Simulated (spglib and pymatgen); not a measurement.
```
CELL_PARAMETERS angstrom
      4.34219     0.00000     0.00000
     -2.17110     3.76045     0.00000
      0.00000     0.00000     7.26685
ATOMIC_POSITIONS crystal
  Tb 0.33333 0.66667 0.73101
  Tb 0.33333 0.66667 0.26207
  Ga 0.66667 0.33333 0.47895
  Ga 0.66667 0.33333 0.04330
  Ga 0.00000 0.00000 0.95156
  Cu 0.00000 0.00000 0.53311
```

Problem. Compute the reciprocal basis b1, b2, b3 (a_i·b_j = 2π δ_ij).

Solution. rows in 1/Å:
```
1.4470  0.8354  0.0000
0.0000  1.6709  0.0000
0.0000  0.0000  0.8646
```

Zone volume 2.090 Å⁻³.

Problem. How many irreducible k-points remain of a Γ-centred 9×9×5 mesh, with time reversal?

Solution. 50 of 405.

The structure is the DFT-relaxed one (GGA, GGA+U or r2SCAN) of Materials Project entry mp-1217694. (spglib and pymatgen; tolerance 0.01 Å.)
